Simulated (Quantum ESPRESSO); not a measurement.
**Electric field gradients in NaCl**

```xyz
12
Lattice="6.7996 0.0000 0.0000 -3.3998 5.8887 0.0000 0.0000 0.0000 7.0948" Properties=species:S:1:pos:R:3 pbc="T T T"
Na    -2.2752     3.9407     3.5474
Na     4.5503     0.0000     3.5474
Na     1.1247     1.9480     3.5474
Na    -1.1443     1.9819     0.0000
Na     2.2886     0.0000     0.0000
Na     2.2555     3.9067     0.0000
Cl     3.3998     1.9629     1.7769
Cl     3.3998     1.9629     5.3179
Cl     0.0000     3.9258     1.7769
Cl     0.0000     3.9258     5.3179
Cl     0.0000     0.0000     5.3276
Cl     0.0000     0.0000     1.7673
```
The geometry is a computed Materials Project entry, not a measured one. It is NaCl in P-62m; whether this form has been observed was not checked. Stability against distortions was not tested.

Principal values are ordered |Vxx| ≤ |Vyy| ≤ |Vzz|, η = (Vxx − Vyy)/Vzz, and C_Q = eQVzz/h is given by its size. Cores are frozen. Against all-electron runs on small test molecules, this scheme's |Vzz| missed by −3 to −9 % on Cl. Na had no test against all-electron runs. Static lattice: thermal averaging is not included.

Quadrupole moments taken as inputs (sizes, barn, from the tables of PySCF and pymatgen): ²³Na 0.104, ³⁵Cl 0.0817.

**Question.** What do the calculations give at each independent site (field gradients by a PBE PAW density (pw.x of a modified build of Quantum ESPRESSO, JTH datasets) with the all-electron reconstruction of Petrilli and co-workers, 30 Ha, k-mesh 4×4×3 through Γ)?

**Answer.** 
```csv
site,site symmetry,Vzz (a.u.),η_Q,∣C_Q∣ (MHz)
"Na1 (atoms 1, 2, 3)",m2m,-0.040,0.16,0.97 (²³Na)
"Na2 (atoms 4, 5, 6)",m2m,-0.040,0.19,0.97 (²³Na)
"Cl1 (atoms 7, 8, 9, 10)",3,-0.022,0.00,0.41 (³⁵Cl)
"Cl2 (atoms 11, 12)",3m,-0.024,0.00,0.46 (³⁵Cl)
```
